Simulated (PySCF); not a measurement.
H₂AlClS, singlet, at a GFN2-xTB geometry (such geometries of metal compounds can be far from the true shape); B3LYP/6-31G*, TDA run with PySCF.

Input for PySCF:
```python
from pyscf import gto, scf, dft, tdscf

mol = gto.M(
    atom='''
Al    0.37111688    0.14486589   -0.59100646
Cl   -1.62603071    0.43413809   -0.72507522
H     1.27259354    0.41975340   -1.78782243
S     1.33582702   -0.56577827    1.24415762
H     0.17217670   -0.63090526    1.89066309
''',
    basis='6-31g*',
    verbose=4,
)

mf = dft.RKS(mol)
mf.xc = 'b3lyp'
mf.kernel()
td = mf.TDA()
td.nstates = 5
td.kernel()
td.analyze()
```

What does PySCF print? Leave out banner, timings and long lists.


```
PySCF version 2.14.0

[INPUT] verbose = 4
[INPUT] num. atoms = 5
[INPUT] num. electrons = 48
[INPUT] charge = 0
[INPUT] spin (= nelec alpha-beta = 2S) = 0
[INPUT] symmetry False subgroup None
[INPUT] Mole.unit = angstrom
[INPUT] Symbol           X                Y                Z      unit          X                Y                Z       unit  Magmom
[INPUT]  1 Al     0.371116880000   0.144865890000  -0.591006460000 AA    0.701309263403   0.273756856891  -1.116840347249 Bohr   0.0
[INPUT]  2 Cl    -1.626030710000   0.434138090000  -0.725075220000 AA   -3.072752712032   0.820402090342  -1.370193585509 Bohr   0.0
[INPUT]  3 H      1.272593540000   0.419753400000  -1.787822430000 AA    2.404853258491   0.793218965855  -3.378494752054 Bohr   0.0
[INPUT]  4 S      1.335827020000  -0.565778270000   1.244157620000 AA    2.524347217594  -1.069165977530   2.351117157591 Bohr   0.0
[INPUT]  5 H      0.172176700000  -0.630905260000   1.890663090000 AA    0.325366808031  -1.192238151948   3.572835433924 Bohr   0.0

nuclear repulsion = 168.900174205932
number of shells = 28
number of NR pGTOs = 161
number of NR cGTOs = 58
basis = 6-31g*
ecp = {}

******** <class 'pyscf.dft.rks.RKS'> ********
method = RKS
initial guess = minao
damping factor = 0
level_shift factor = 0
DIIS = <class 'pyscf.scf.diis.CDIIS'>
diis_start_cycle = 1
diis_space = 8
diis_damp = 0
SCF conv_tol = 1e-09
SCF conv_tol_grad = None
SCF max_cycles = 50
direct_scf = True
direct_scf_tol = 1e-13
XC library pyscf.dft.libxc version 7.1.2
    S. Lehtola, C. Steigemann, M. J. T. Oliveira, and M. A. L. Marques,  SoftwareX 7, 1–5 (2018)
XC functionals = b3lyp
    P. J. Stephens, F. J. Devlin, C. F. Chabalowski, and M. J. Frisch,  J. Phys. Chem. 98, 11623 (1994)
radial grids:
    Treutler-Ahlrichs [JCP 102, 346 (1995); DOI:10.1063/1.469408] (M4) radial grids

becke partition: Becke, JCP 88, 2547 (1988); DOI:10.1063/1.454033
pruning grids: <function nwchem_prune>
grids dens level: 3
symmetrized grids: False
atomic radii adjust function: <function treutler_atomic_radii_adjust>
small_rho_cutoff = 0
Set gradient conv threshold to 3.16228e-05
Initial guess from minao.
tot grids = 76560
init E= -1102.23337963245
  HOMO = -0.311218634039055  LUMO = -0.0598541069900611  gap/eV = 6.83998
cycle= 1 E= -1102.07991794632  delta_E= 0.153  |g|= 0.331  |ddm|= 2.13
  HOMO = -0.242130314635249  LUMO = -0.0557945915381401  gap/eV = 5.07045
cycle= 2 E= -1102.06715821841  delta_E= 0.0128  |g|= 0.389  |ddm|= 1.05
  HOMO = -0.282837421331558  LUMO = -0.0464629453041916  gap/eV = 6.43208
cycle= 3 E= -1102.11926903671  delta_E= -0.0521  |g|= 0.0297  |ddm|= 0.583
  HOMO = -0.279760288326219  LUMO = -0.0496143574597732  gap/eV = 6.26259
cycle= 4 E= -1102.11958717879  delta_E= -0.000318  |g|= 0.00999  |ddm|= 0.0596
  HOMO = -0.280769543681779  LUMO = -0.0488599784277817  gap/eV = 6.31058
cycle= 5 E= -1102.11962111254  delta_E= -3.39e-05  |g|= 0.00217  |ddm|= 0.0165
  HOMO = -0.280507604468505  LUMO = -0.0487444937421626  gap/eV = 6.30660
cycle= 6 E= -1102.11962272951  delta_E= -1.62e-06  |g|= 0.000597  |ddm|= 0.00398
  HOMO = -0.280620947449124  LUMO = -0.0487712375777376  gap/eV = 6.30895
cycle= 7 E= -1102.11962285458  delta_E= -1.25e-07  |g|= 5.94e-05  |ddm|= 0.000944
  HOMO = -0.280612946326001  LUMO = -0.0487673431890425  gap/eV = 6.30884
cycle= 8 E= -1102.11962285607  delta_E= -1.49e-09  |g|= 1.46e-05  |ddm|= 0.000116
  HOMO = -0.280613826358248  LUMO = -0.0487686827015463  gap/eV = 6.30883
cycle= 9 E= -1102.11962285615  delta_E= -7.75e-11  |g|= 2.07e-06  |ddm|= 2.09e-05
  HOMO = -0.280613204994038  LUMO = -0.0487687301794928  gap/eV = 6.30881
Extra cycle  E= -1102.11962285615  delta_E= -1.36e-12  |g|= 1.48e-06  |ddm|= 4.45e-06
converged SCF energy = -1102.11962285615

******** <class 'pyscf.tdscf.rks.TDA'> for <class 'pyscf.dft.rks.RKS'> ********
nstates = 5 singlet
deg_eia_thresh = 1.000e-03
wfnsym = None
conv_tol = 1e-05
eigh lindep = 1e-12
eigh level_shift = 0
eigh max_cycle = 100

Excitation energies (eV)
[5.74131038 6.0491148  6.06852471 6.73662824 7.27022636]

** Singlet excitation energies and oscillator strengths **
Excited State   1:      5.74131 eV    215.95 nm  f=0.0669
      23 -> 26        0.19983
      24 -> 25        0.66752
Excited State   2:      6.04911 eV    204.96 nm  f=0.0312
      23 -> 25       -0.36433
      24 -> 26       -0.59563
Excited State   3:      6.06852 eV    204.31 nm  f=0.0090
      23 -> 25       -0.59954
      24 -> 26        0.36751
Excited State   4:      6.73663 eV    184.04 nm  f=0.0166
      24 -> 27       -0.68798
      24 -> 28       -0.11060
Excited State   5:      7.27023 eV    170.54 nm  f=0.0066
      20 -> 25       -0.25881
      21 -> 25        0.64805

** Transition electric dipole moments (AU) **
state          X           Y           Z        Dip. S.      Osc.
  1        -0.3119      0.2233     -0.5732      0.4757      0.0669
  2        -0.0534     -0.4334     -0.1398      0.2102      0.0312
  3         0.0286      0.2322      0.0749      0.0604      0.0090
  4         0.0369      0.2998      0.0967      0.1006      0.0166
  5        -0.0224     -0.1819     -0.0587      0.0370      0.0066

** Transition velocity dipole moments (imaginary part, AU) **
state          X           Y           Z        Dip. S.      Osc.
  1        -0.0061      0.0054     -0.0143      0.0003      0.0009
  2        -0.0066     -0.0540     -0.0174      0.0033      0.0098
  3         0.0031      0.0252      0.0081      0.0007      0.0021
  4         0.0138      0.1124      0.0362      0.0141      0.0381
  5        -0.0020     -0.0164     -0.0053      0.0003      0.0008

** Transition magnetic dipole moments (imaginary part, AU) **
state          X           Y           Z
  1        -0.0213     -0.1726     -0.0557
  2         0.4452     -0.1777      0.3811
  3         1.1082     -0.0514     -0.2639
  4         0.4030     -0.0641      0.0449
  5        -0.2660     -0.2084      0.7479
```
